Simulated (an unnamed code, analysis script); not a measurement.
# Fe2As: which texture of moments is lowest

Do the moments of Fe2As prefer to cant? Several patterns are started on spinors.

Calculated with the unnamed code; PBE, PAW set soft_1.

The database entry behind the starting cell is an old determination (1935), so it need not match the best structure at ambient conditions.

## 1. Set-up

It takes space group P4/nmm (No. 129, tetragonal). The conventional cell has a = 3.627 Å, b = 3.627 Å, c = 5.973 Å, α = 90.00°, β = 90.00°, γ = 90.00°. Nearest to Fe lie 4 As at 2.41 Å and 8 Fe at 2.56 to 2.68 Å. Nearest to Fe lie 5 As at 2.42 to 2.59 Å and 4 Fe at 2.68 Å. Nearest to As lie 9 Fe at 2.41 to 2.59 Å. Farther neighbours are not listed.

The cell of this run holds 6 atoms, 4 of them with a starting moment; values «a cell» refer to the cell of the run in question.

## 2. Two spin channels first

A collinear run comes first: it shows whether moments survive, and how large they are.

Input file input.yaml:

```yaml
crystal:
  lattice:
    - [3.627, 0.0, 0.0]
    - [0.0, 3.627, 0.0]
    - [0.0, 0.0, 5.973]
  atoms:
    - { symbol: Fe, position: [0.0, 0.0, 0.0], spin: 2.8 }
    - { symbol: Fe, position: [0.5, 0.5, 0.0], spin: 2.8 }
    - { symbol: Fe, position: [0.0, 0.5, 0.33], spin: 2.8 }
    - { symbol: Fe, position: [0.5, 0.0, 0.67], spin: 2.8 }
    - { symbol: As, position: [0.0, 0.5, 0.735] }
    - { symbol: As, position: [0.5, 0.0, 0.265] }
magnetization:
  spin_polarized: true
kpoints:
  mp_grid: { grid: [6, 6, 4] }
hamiltonian:
  xc: pbe
  pseudopotentials: { kind: paw, paw: { folder: soft_1 } }
scf:
  occupations: { method: fermi_dirac, width: 0.05 }
  max_iter: 120
  convergence: { dr2_threshold: 1.0e-08 }
  lower_state_search: "off"
output:
  write_density: true
  write_potential: true
  elf: true
  volumetric_format: npy
```

Started as:

```console
$ dft run input.yaml --threads 2 --pin off --max-ram 5632MiB --backend cpu --events-out ev --progress --plain --runs-dir out
```

Numbers of over 12 decimals in the logs are rounded to 6 here.

Output:

```text
Engine: dft, aarch64-unknown-linux-gnu
Pseudopotentials: kind: paw
Pseudopotential: Fe, paw, valence charge 16, recommended cutoff 420 eV (normal), soft_1/Fe.paw
Pseudopotential: As, paw, valence charge 15, recommended cutoff 420 eV (normal), soft_1/As.paw
Functional definition: PBE
  parameter kappa = 0.804
  parameter beta = 0.066725
  exchange = pbe_x(kappa = kappa, mu = beta*pi^2/3)
  correlation = pbe_c(beta = beta)
Crystal: 6 atoms, lattice volume = 78.576 Å³
Basis set: ecut = 420 eV, 1523 PW (Γ)
Bands: 64, of which v1, the nominal top of the filled ones, is band 47 counted from 1 (46 counted from 0)
Symmetry: 16 space group operations
Space group: P4/nmm (ITA 129), of the structure as read, at distance tolerance 4.3e-5 Å
Magnetic group: BNS 129.411 (UNI 1071), of the structure as read, at distance tolerance 4.3e-5 Å
k-points: 30 of 144
Non-local potential: Fe, projectors of the file, l = 0: 3, l = 1: 2, l = 2: 3, l = 3: 1
Non-local potential: As, projectors of the file, l = 0: 2, l = 1: 2, l = 2: 3, l = 3: 1
PAW form: soft (Blöchl's): semilocal exchange-correlation on the pseudo side does not see the compensation charge
PAW one-centre angular grid: Fe, 590 points (default); XC on 64 Gauss nodes
PAW one-centre angular grid: As, 590 points (default); XC on 64 Gauss nodes
Initial density: superposition of atomic densities (chi_scale 0.1, normalization cell)
Starting moments: Σ|m| = 11.2 μB on 4 of 6 sites
Initial wavefunctions: pseudopotential atomic-orbital guess
Functional: x = pbe(κ = 0.804, μ = 0.219515), c = pbe(β = 0.066725)
SCF iter   1: F=—  HF=-27635.194432 eV  |F-HF|=—  |Δ(HF+E_count)|=         —  Δρ=1.21e-1 (↑3.58e-2 ↓1.21e-1)  dr2=2.31e1  dr2_m=3.46e0  M=8.168 μB ∫|m|=8.747 μB  β_m=0.30  ethr=3.10e-3  ⟨swp⟩=5.4  Hψ=13143  notcnv=0  defer=8
preconditioner: auto → Kerker (q_TF=auto, 2.811 Å⁻¹)  [metal: Δε(μ)=0.035 eV  Ē_g=8.985 eV  σ=0.050 eV  W_gap=0.17  n_scr=36 (ndim 8)  ℏωp=27.1 eV  f_vac=0.000  D(μ)=5.95/eV (n_scr^D=66)]
spin=Collinear: Kerker preconditioning applied to the charge; magnetization (m = ρ↑ − ρ↓) channel mixes plain (no charge-response kernel on spin).
SCF iter   2: F=—  HF=-27636.415498 eV  |F-HF|=—  |Δ(HF+E_count)|=    1.22e0  Δρ=1.57e-1 (↑1.08e-1 ↓1.57e-1)  dr2=4.59e1  dr2_m=3.41e0  M=6.953 μB ∫|m|=7.557 μB  β_m=0.30  ethr=3.10e-3  ⟨swp⟩=3.0  Hψ=7036  notcnv=0  defer=396
SCF iter   3: F=—  HF=-27634.946021 eV  |F-HF|=—  |Δ(HF+E_count)|=    1.47e0  Δρ=8.05e-2 (↑2.94e-2 ↓8.05e-2)  dr2=1.19e1  dr2_m=1.53e0  M=7.735 μB ∫|m|=8.389 μB  β_m=0.30  ethr=3.10e-3  ⟨swp⟩=3.0  Hψ=5757  notcnv=0  defer=397
SCF iter   4: F=—  HF=-27634.575168 eV  |F-HF|=—  |Δ(HF+E_count)|=   3.71e-1  Δρ=3.57e-2 (↑2.41e-2 ↓3.57e-2)  dr2=2.22e0  dr2_m=5.30e-1  M=7.646 μB ∫|m|=8.318 μB  β_m=0.30  ethr=3.10e-3  ⟨swp⟩=2.0  Hψ=4873  notcnv=0  defer=379
SCF iter   5: F=—  HF=-27634.450278 eV  |F-HF|=—  |Δ(HF+E_count)|=   1.25e-1  Δρ=2.36e-2 (↑2.36e-2 ↓2.28e-2)  dr2=1.08e0  dr2_m=1.99e-1  M=7.426 μB ∫|m|=8.114 μB  β_m=0.30  ethr=2.36e-3  ⟨swp⟩=2.2  Hψ=4933  notcnv=0  defer=379
SCF iter   6: F=—  HF=-27634.452391 eV  |F-HF|=—  |Δ(HF+E_count)|=   2.11e-3  Δρ=1.68e-2 (↑1.36e-2 ↓1.68e-2)  dr2=5.71e-2  dr2_m=1.60e-1  M=7.442 μB ∫|m|=8.148 μB  β_m=0.30  ethr=1.15e-3  ⟨swp⟩=2.0  Hψ=4649  notcnv=0  defer=377
SCF iter   7: F=—  HF=-27634.466784 eV  |F-HF|=—  |Δ(HF+E_count)|=   1.44e-2  Δρ=1.51e-2 (↑1.51e-2 ↓1.27e-2)  dr2=5.78e-3  dr2_m=1.38e-1  M=7.274 μB ∫|m|=8.006 μB  β_m=0.30  ethr=6.07e-5  ⟨swp⟩=2.3  Hψ=5688  notcnv=0  defer=378
SCF iter   8: F=—  HF=-27634.487171 eV  |F-HF|=—  |Δ(HF+E_count)|=   2.04e-2  Δρ=1.97e-2 (↑1.03e-2 ↓1.97e-2)  dr2=1.74e-1  dr2_m=1.51e-1  M=7.211 μB ∫|m|=7.958 μB  β_m=0.30  ethr=6.15e-6  ⟨swp⟩=2.1  Hψ=6117  notcnv=0  defer=378
SCF iter   9: F=—  HF=-27634.499794 eV  |F-HF|=—  |Δ(HF+E_count)|=   1.26e-2  Δρ=1.34e-2 (↑1.34e-2 ↓1.12e-2)  dr2=1.41e-2  dr2_m=1.07e-1  M=7.055 μB ∫|m|=7.810 μB  β_m=0.30  ethr=6.15e-6  ⟨swp⟩=2.0  Hψ=5995  notcnv=0  defer=378
SCF iter  10: F=—  HF=-27634.511334 eV  |F-HF|=—  |Δ(HF+E_count)|=   1.15e-2  Δρ=1.29e-2 (↑1.12e-2 ↓1.29e-2)  dr2=8.63e-3  dr2_m=1.03e-1  M=6.988 μB ∫|m|=7.746 μB  β_m=0.30  ethr=6.15e-6  ⟨swp⟩=1.5  Hψ=4225  notcnv=0  defer=378
[...]
spin-set hold released at iteration 10 (site moments contracting): the magnetisation degrees of freedom join the quasi-Newton model from the next iteration; the mixer history was flushed
[...]
SCF iter  15: F=—  HF=-27634.556693 eV  |F-HF|=—  |Δ(HF+E_count)|=   4.90e-3  Δρ=1.53e-3 (↑1.20e-3 ↓1.53e-3)  dr2=2.02e-3  dr2_m=9.83e-4  M=6.723 μB ∫|m|=7.376 μB  β_m=0.65  ethr=6.15e-6  ⟨swp⟩=2.0  Hψ=6049  notcnv=0  defer=381
SCF iter  16: F=—  HF=-27634.556547 eV  |F-HF|=—  |Δ(HF+E_count)|=   1.46e-4  Δρ=6.98e-4 (↑4.75e-4 ↓6.98e-4)  dr2=6.54e-4  dr2_m=1.01e-4  M=6.707 μB ∫|m|=7.349 μB  β_m=0.60  ethr=2.15e-6  ⟨swp⟩=2.0  Hψ=5683  notcnv=0  defer=381
SCF iter  17: F=—  HF=-27634.556532 eV  |F-HF|=—  |Δ(HF+E_count)|=   1.45e-5  Δρ=5.53e-4 (↑1.58e-4 ↓5.53e-4)  dr2=4.71e-4  dr2_m=3.53e-5  M=6.710 μB ∫|m|=7.353 μB  β_m=0.78  ethr=6.95e-7  ⟨swp⟩=1.9  Hψ=3924  notcnv=0  defer=381
SCF iter  18: F=—  HF=-27634.556531 eV  |F-HF|=—  |Δ(HF+E_count)|=   1.12e-6  Δρ=1.17e-4 (↑6.92e-5 ↓1.17e-4)  dr2=2.45e-6  dr2_m=5.46e-6  M=6.712 μB ∫|m|=7.358 μB  β_m=0.89  ethr=5.01e-7  ⟨swp⟩=1.0  Hψ=3461  notcnv=0  defer=381
SCF iter  19: F=—  HF=-27634.556532 eV  |F-HF|=—  |Δ(HF+E_count)|=   1.45e-6  Δρ=2.59e-4 (↑6.91e-5 ↓2.59e-4)  dr2=1.16e-4  dr2_m=6.76e-6  M=6.711 μB ∫|m|=7.358 μB  β_m=0.89  ethr=2.61e-9  ⟨swp⟩=2.0  Hψ=6381  notcnv=0  defer=381
SCF iter  20: F=—  HF=-27634.556530 eV  |F-HF|=—  |Δ(HF+E_count)|=   2.50e-6  Δρ=3.33e-5 (↑9.68e-6 ↓3.33e-5)  dr2=1.51e-6  dr2_m=1.31e-7  M=6.711 μB ∫|m|=7.357 μB  β_m=0.93  ethr=2.61e-9  ⟨swp⟩=2.0  Hψ=4348  notcnv=0  defer=381
SCF iter  21: F=—  HF=-27634.556530 eV  |F-HF|=—  |Δ(HF+E_count)|=   1.45e-7  Δρ=4.59e-5 (↑1.47e-5 ↓4.59e-5)  dr2=4.06e-6  dr2_m=1.96e-7  M=6.711 μB ∫|m|=7.357 μB  β_m=0.85  ethr=1.61e-9  ⟨swp⟩=1.6  Hψ=3562  notcnv=0  defer=381  recentre
SCF iter  22: F=—  HF=-27634.556530 eV  |F-HF|=—  |Δ(HF+E_count)|=   9.82e-8  Δρ=8.32e-6 (↑3.74e-6 ↓8.32e-6)  dr2=1.25e-7  dr2_m=9.07e-9  M=6.711 μB ∫|m|=7.357 μB  β_m=0.84  ethr=1.61e-9  ⟨swp⟩=1.0  Hψ=3459  notcnv=0  defer=381
SCF iter  23: F=—  HF=-27634.556530 eV  |F-HF|=—  |Δ(HF+E_count)|=   5.28e-9  Δρ=2.97e-6 (↑1.65e-6 ↓2.97e-6)  dr2=2.02e-8  dr2_m=8.61e-10  M=6.711 μB ∫|m|=7.357 μB  β_m=0.68  ethr=1.33e-10  ⟨swp⟩=1.0  Hψ=3459  notcnv=0  defer=381
SCF iter  24: F=-27634.556530 eV  HF=-27634.556530 eV  |F-HF|=6.18e-11  |Δ(HF+E_count)|=   1.06e-9  Δρ=3.28e-7 (↑1.81e-7 ↓3.28e-7)  dr2=1.18e-10  dr2_m=1.99e-11  M=6.711 μB ∫|m|=7.357 μB  ethr=1.06e-11  ⟨swp⟩=8.7  Hψ=12067  notcnv=0
SCF 1 converged in 24 iterations: F = -27634.556530 eV  dr2 = 1.18e-10
  greatest PAW one-centre occupation: 1.001 electrons in one spin orbital (limit 2), on the Fe atom at site 3 (counted from 0), in its partial waves of l = 1
SCF converged after 24 iterations
Magnetization: 6.7111 μB (50.3555 up, 43.6445 down)
Absolute magnetization: 7.3580 μB (∫|ρ↑−ρ↓|, with the PAW one-centre terms)
Spin contamination: 0.1777 ħ² per cell (⟨S²⟩ above its minimum at these occupations)
Per-site moments (μB) at R_I (Å): [(1.063026, 0.992933), (1.063026, 0.992933), (2.362836, 0.9978643125), (2.362836, 0.997864), (-0.051940, 0.992933), (-0.051940, 0.992933)]
Free energy (F): -27634.556530 eV
Harris-Foulkes:  -27634.556530 eV  (|F-HF|=6.18e-11)
Internal energy: -27634.501744 eV  (E = F + TS)
E sigma→0 (E₀):  -27634.529137 eV
Entropy (-TS):   -0.054786 eV (-9.131 meV/atom)
Fermi energy:    16.952797 eV
--- Per-component energies (eV) ---
  E_band       = -1252.327056
  E_kinetic    = 1524.717949
  E_local      = -12599.359944  (includes V_loc(G=0)·N_el)
  E_nonlocal   = 384.211722
  E_hartree    = 5847.759926
  E_xc         = -584.288771
  E_vxc        = -717.663930  (∫ρ·V_xc dr)
  E_paw        = -9562.973324  (= ΣΔE_a)
  E_vpaw       = -1539.749376  (= ΣTr[D̂ρ^β])
  E_aug_tail   = -0.004054  (compensation charges beyond the density's cutoff)
  E_ewald      = -12644.565247
  E_smearing   = -0.054786  (= −TS)
  E_closure    = 0.000000  (closes the sum)
  Σ components = -27634.556530   (vs F -27634.556530, Δ=0.00e0)
--- Band table (eV; the first three rows and the last of 60) ---
  k-point 0 ↑: bands = [... 43 lower, 15.3106, 15.5857, 15.5857, 16.2087, 16.2747, 16.2747, 16.4428, 17.4572, ... 13 higher]
  k-point 1 ↑: bands = [... 43 lower, 15.1370, 15.4044, 15.4044, 16.2450, 16.4423, 16.7596, 16.7596, 17.4572, ... 13 higher]
  k-point 2 ↑: bands = [... 43 lower, 14.8728, 15.2369, 15.2369, 16.2786, 16.4416, 17.3234, 17.4045, 17.4045, ... 13 higher]
  k-point 29 ↓: bands = [... 43 lower, 16.7883, 17.0752, 17.0752, 17.6769, 17.6769, 17.8260, 17.8260, 18.0302, ... 13 higher]
```

Elapsed: 16 s, on 2 threads of Arm Neoverse V2, shared host; peak memory 0.48 GiB; 32 s of CPU time.

Spin moment in the atom's sphere by atom:

```csv
atom,spin moment in the atom's sphere (μB)
Fe1,1.06
Fe2,1.06
Fe3,2.36
Fe4,2.36
As5,-0.05
As6,-0.05
```

Tables count atoms from 1; parts of the log count from 0.

The run ends ferromagnetic, with a net moment of 6.71 μB a cell. Only this order was typed.

Spin density in the ac plane at fractional y = 0.000, with atoms of Fe and As within 0.2 Å of it.

Ten even steps from '0' (0.0 e/Å³) to '9' (4.5 e/Å³), each cell a mean:
```
32100000000012
10000000000001
00000000000000
00000000000000
00000001000000
00000123200000
00000268510000
00000379620000
00000145310000
00000011100000
00000000000000
00000000000000
00000000000000
00000000000000
00000000000000
00000000000000
00000000000000
00000000000000
00000000000000
00000000000000
10000000000000
32000000000012
43100000000013
```
Columns run along a (3.6 Å), rows up along c (6.0 Å). Atoms in or near the plane, at fractional coordinates: Fe at (0.00, 0.00), Fe at (0.50, 0.67), As at (0.50, 0.26).

Valence density in the ac plane at fractional y = 0.000, with atoms of Fe and As within 0.2 Å of it. It is the smooth field of the valence electrons, not physical close to the nuclei.

Ten steps, logarithmic in the rise over the least value, from '0' (0 e/Å³) to '9' (40 e/Å³), each cell a mean:
```
87521000001368
65310000001246
33110000000123
11100111110011
00001234321000
00012467631000
00013688852000
00013689852000
00012578742000
00001355421000
00000112110000
00000111100000
00000111110000
00001122211000
00011355421000
00012588742100
00012699852100
00112588742100
11111356421111
22111122211112
65311111111235
87521000011357
98621000001368
```
Columns run along a (3.6 Å), rows up along c (6.0 Å). Atoms in or near the plane, at fractional coordinates: Fe at (0.00, 0.00), Fe at (0.50, 0.67), As at (0.50, 0.26).

ELF in the ac plane at fractional y = 0.000, with atoms of Fe and As within 0.2 Å of it. It is the smooth field of the valence electrons, not physical close to the nuclei.

Ten even steps from '_' (0.08) to '@' (0.90), each cell a mean:
```
%%**--................::==##
++==::....::....::::....::==
::......::::......::::....::
......::::..______..::::....
....::::....::::::....::::..
..........--++++==::........
......__::==%%@@##==..__....
________::++%%@@%%==..______
________..==**##++--..______
________..::------..________
______................______
____..::::----------::..____
____..--++**********++--..__
__..::++**##****##****==::__
__..--++**++==--==****++--..
..::==++++--____..==++++--..
..::==++++::______--++++==::
..::==++++--____..==++++--::
....::++**++--::--++**==::..
......--++++++++++++==::....
==--::..--==++++++==::..::--
%%**--....--------::....==**
@@%%==......::::::....::++%%
```
Columns run along a (3.6 Å), rows up along c (6.0 Å). Atoms in or near the plane, at fractional coordinates: Fe at (0.00, 0.00), Fe at (0.50, 0.67), As at (0.50, 0.26).

## 3. Mesh refined

Levels at the Fermi energy are partly filled, so moments and energy differences can hang on the k-mesh, and the state is solved again on a denser one.

input.yaml, the sections that differ from step 2:

```yaml
crystal:
  lattice:
    - [3.627, 0.0, 0.0]
    - [0.0, 3.627, 0.0]
    - [0.0, 0.0, 5.973]
  atoms:
    - { symbol: Fe, position: [0.0, 0.0, 0.0], spin: 1.06 }
    - { symbol: Fe, position: [0.5, 0.5, 0.0], spin: 1.06 }
    - { symbol: Fe, position: [0.0, 0.5, 0.33], spin: 2.36 }
    - { symbol: Fe, position: [0.5, 0.0, 0.67], spin: 2.36 }
    - { symbol: As, position: [0.0, 0.5, 0.735] }
    - { symbol: As, position: [0.5, 0.0, 0.265] }
kpoints:
  mp_grid: { grid: [11, 11, 7] }
basis:
  ecutwfc: 420.0
checkpoint:
  read: start
  write: ck
  compress: false
  write_wavefunctions: false
  write_every: 100000
# magnetization, hamiltonian, scf: as in step 2
# output: removed
```

Started as:

```console
$ dft run input.yaml --threads 4 --pin off --max-ram 11264MiB --backend cpu --events-out ev --progress --plain --runs-dir out
```

Output:

```text
[...]
Per-site moments (μB) at R_I (Å): [(1.045307, 0.992933), (1.045307, 0.992933), (2.334262, 0.9978643125), (2.334262, 0.997864), (-0.053187, 0.992933), (-0.053187, 0.992933)]
Free energy (F): -27634.552268 eV
[...]
Internal energy: -27634.496541 eV  (E = F + TS)
E sigma→0 (E₀):  -27634.524405 eV
Entropy (-TS):   -0.055728 eV (-9.288 meV/atom)
Fermi energy:    16.952273 eV
[...]
[key lines of the parts left out:]
SCF converged after 10 iterations
Magnetization: 6.6074 μB (50.3037 up, 43.6963 down)
```

The job ended after 11 s (4 threads; peak memory 0.78 GiB; 42 s of CPU time).

Spin moment in the atom's sphere by atom:

```csv
atom,spin moment in the atom's sphere (μB)
Fe1,1.05
Fe2,1.05
Fe3,2.33
Fe4,2.33
As5,-0.05
As6,-0.05
```

The run ends ferromagnetic, with a net moment of 6.61 μB a cell, against 6.71 μB on the first mesh.

Signs and angles in the names of the patterns follow the order of the magnetic atoms in the input, which need not be their order in space.

In the spinor runs that follow the search for lower states is off.

## 4. Start: ferro

The parallel pattern comes first.

input.yaml, the sections that differ from step 3:

```yaml
crystal:
  lattice:
    - [3.627, 0.0, 0.0]
    - [0.0, 3.627, 0.0]
    - [0.0, 0.0, 5.973]
  atoms:
    - { symbol: Fe, position: [0.0, 0.0, 0.0], spin: 1.05, spin_axis: [0.0, 0.0, 1.0] }
    - { symbol: Fe, position: [0.5, 0.5, 0.0], spin: 1.05, spin_axis: [0.0, 0.0, 1.0] }
    - { symbol: Fe, position: [0.0, 0.5, 0.33], spin: 2.33, spin_axis: [0.0, 0.0, 1.0] }
    - { symbol: Fe, position: [0.5, 0.0, 0.67], spin: 2.33, spin_axis: [0.0, 0.0, 1.0] }
    - { symbol: As, position: [0.0, 0.5, 0.735] }
    - { symbol: As, position: [0.5, 0.0, 0.265] }
magnetization:
  noncollinear: true
# kpoints, hamiltonian, scf, basis: as in step 3
# checkpoint: removed
```

Started as:

```console
$ dft run input.yaml --threads 2 --pin off --max-ram 5632MiB --backend cpu --events-out ev --progress --plain --runs-dir out
```

Output:

```text
[...]
Crystal: 6 atoms, lattice volume = 78.576 Å³
Basis set: ecut = 420 eV, 1523 PW (Γ)
Bands: 114, of which v1, the nominal top of the filled ones, is band 94 counted from 1 (93 counted from 0)
Symmetry: 16 space group operations + 16 with time reversal
Moments: of one size on atoms that these operations exchange, one fixing the others by the rotation that the starting moments gave each, and all in one plane where the starting moments lie in one or along one axis (crystal.symmetry.detect: false holds none)
k-points: 84 of 847
[...]
Starting moments: Σ|m| = 6.76 μB on 4 of 6 sites
[...]
SCF iter   1: F=—  HF=-27636.535304 eV  |F-HF|=—  |Δ(HF+E_count)|=         —  Δρ=1.52e-1  dr2=3.92e1  dr2_m=1.02e0  ethr=3.10e-3  |M|=6.34e0 ∫|m|=6.81e0 μB  |m|>n=0.0e0 m-floor=0.0e0 τ_xc=0.0e0  β_m=0.30  ⟨swp⟩=5.5  Hψ=30437  notcnv=0  defer=58
[...]
spin=Noncollinear: Kerker preconditioning applied to the charge; magnetization (m_x, m_y, m_z) channels mix plain (no charge-response kernel on spin).
SCF iter   2: F=—  HF=-27639.260235 eV  |F-HF|=—  |Δ(HF+E_count)|=    2.72e0  Δρ=3.68e-1  dr2=1.24e2  dr2_m=3.79e0  ethr=3.10e-3  |M|=4.17e0 ∫|m|=4.42e0 μB  |m|>n=0.0e0 m-floor=0.0e0 τ_xc=0.0e0  β_m=0.30  ⟨swp⟩=3.2  Hψ=19537  notcnv=0  defer=440
[...]
SCF iter  26: F=-27634.552268 eV  HF=-27634.552268 eV  |F-HF|=3.27e-11  |Δ(HF+E_count)|=   5.82e-9  Δρ=5.05e-7  dr2=4.17e-11  dr2_m=4.60e-11  ethr=1.06e-11  |M|=6.61e0 ∫|m|=7.27e0 μB  |m|>n=0.0e0 m-floor=0.0e0 τ_xc=0.0e0  ⟨swp⟩=2.0  Hψ=22255  notcnv=0
SCF 1 converged in 26 iterations: F = -27634.552268 eV  dr2 = 4.17e-11
[...]
SCF converged after 26 iterations
Stability not checked: this state was not tested for a lower state beside it, because this non-collinear magnet's GGA is evaluated by the locally collinear projection, under which the energy is not smooth in the magnetisation (locally_collinear_gga; see scf.lower_state_search)
Magnetization: |M| = 6.6075 μB,  M = (+0.0000, +0.0000, +6.6075) μB
Absolute magnetization: 7.2671 μB (∫|m|, with the PAW one-centre terms)
Moment direction: held on its axis by an average over the rotations of spin about it
  site 0: m = (+0.0000, +0.0000, +1.0453) μB, |m| = 1.0453 μB  (R = 0.99 Å)
  site 1: m = (+0.0000, +0.0000, +1.0453) μB, |m| = 1.0453 μB  (R = 0.99 Å)
  site 2: m = (+0.0000, +0.0000, +2.3342) μB, |m| = 2.3342 μB  (R = 1.00 Å)
  site 3: m = (+0.0000, +0.0000, +2.3342) μB, |m| = 2.3342 μB  (R = 1.00 Å)
  site 4: m = (+0.0000, +0.0000, -0.0532) μB, |m| = 0.0532 μB  (R = 0.99 Å)
  site 5: m = (+0.0000, +0.0000, -0.0532) μB, |m| = 0.0532 μB  (R = 0.99 Å)
Free energy (F): -27634.552268 eV
[...]
Internal energy: -27634.496541 eV  (E = F + TS)
E sigma→0 (E₀):  -27634.524405 eV
Entropy (-TS):   -0.055728 eV (-9.288 meV/atom)
Fermi energy:    16.952265 eV
[...]
```

Elapsed: 3.1 min, on 2 threads; peak memory 1.3 GiB; 6.3 min of CPU time.

It ends ferromagnetic; the largest site carries 2.33 μB.

Spin moment in the atom's sphere by atom:

```csv
atom,x (μB),y (μB),z (μB),size
Fe1,0.00,0.00,1.05,1.05
Fe2,0.00,0.00,1.05,1.05
Fe3,0.00,0.00,2.33,2.33
Fe4,0.00,0.00,2.33,2.33
As5,0.00,0.00,-0.05,0.05
As6,0.00,0.00,-0.05,0.05
```

(Part 1 of 2 ends here.)

[Logs and program files are shortened in this print: banners, set-up blocks, solver, clock and traceback lines can be left out without a mark of their own.]

[Logs are printed without paths, hosts, clocks, repeated set-up lines and the standing remarks that a program may print on its own settings, such as how far it seeks lower states.]

[Hosts, paths, dates, database ids (printed as entryN), source tags and the programs' standing remarks are cut or masked in the printed files.]
